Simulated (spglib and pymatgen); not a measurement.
Space group P4/mbm (No. 127); a = 7.462 Å, b = 7.462 Å, c = 3.996 Å, α = 90.00°, β = 90.00°, γ = 90.00°

| atom | site | symmetry | x | y | z |
|---|---|---|---|---|---|
| Yb | 4h | m.2m | 0.1671 | 0.3329 | 0.5000 |
| In | 2a | 4/m.. | 0.0000 | 0.0000 | 0.0000 |
| Pd | 4g | m.2m | 0.3655 | 0.1345 | 0.0000 |

Question: List the strongest reflections for Fe Kα radiation (λ = 1.93735 Å).

Answer: Simulated powder pattern, Fe Kα, λ = 1.93735 Å (kinematic, ideal powder, no thermal factors, no anomalous dispersion; the 30 strongest lines at most, above 1 %, up to 2θ = 90°):

```csv
2θ (°),d (Å),I/Imax (%),hkl
21.16,5.277,3.7,(110)
30.10,3.731,2.6,(200)
33.75,3.337,5.0,(210)
35.41,3.185,5.6,(111)
41.61,2.727,24,(201)
43.08,2.638,6.6,(220)
44.44,2.561,100,(211)
48.47,2.360,37,(310)
55.81,2.070,2.3,(320)
58.01,1.998,15,(002)
62.56,1.866,3.7,(400)
63.62,1.838,2.8,(321)
64.72,1.810,5.0,(410)
66.84,1.759,6.4,(330)
68.82,1.714,1.8,(212)
70.98,1.669,3.8,(420)
71.97,1.649,13,(411)
73.99,1.610,7.0,(331)
74.92,1.593,2.8,(222)
78.88,1.525,19,(312)
84.74,1.437,1.4,(322)
89.64,1.374,6.3,(511)
```

The structure is the DFT-relaxed one (GGA, GGA+U or r2SCAN) of Materials Project entry mp-21267. (spglib and pymatgen; tolerance 0.01 Å.)
